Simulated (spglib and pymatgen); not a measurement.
Space group I-43m (No. 217); a = b = c = 8.710 Å, α = β = γ = 90.00°

| atom | site | symmetry | x | y | z |
|---|---|---|---|---|---|
| Yb | 2a | -43m | 0.0000 | 0.0000 | 0.0000 |
| Mn | 8c | .3m | 0.1870 | 0.1870 | 0.1870 |
| Mn | 24g | ..m | 0.1428 | 0.1428 | 0.4645 |
| Mn | 24g | ..m | 0.0894 | 0.0894 | 0.7120 |

Primitive lattice vectors (Å):
```
-4.3552   4.3552   4.3552
 4.3552  -4.3552   4.3552
 4.3552   4.3552  -4.3552
```

### Question
Compute the reciprocal basis b1, b2, b3 (a_i·b_j = 2π δ_ij).

### Answer
rows in 1/Å:
```
0.0000  0.7213  0.7213
0.7213  0.0000  0.7213
0.7213  0.7213  0.0000
```

Zone volume 0.7507 Å⁻³.

### Question
How many irreducible k-points remain of a Γ-centred 6×6×6 mesh, with time reversal?

### Answer
16 of 216.

The structure is the DFT-relaxed one (GGA, GGA+U or r2SCAN) of Materials Project entry mp-1194487. Worked out with spglib and pymatgen to 0.01 Å.
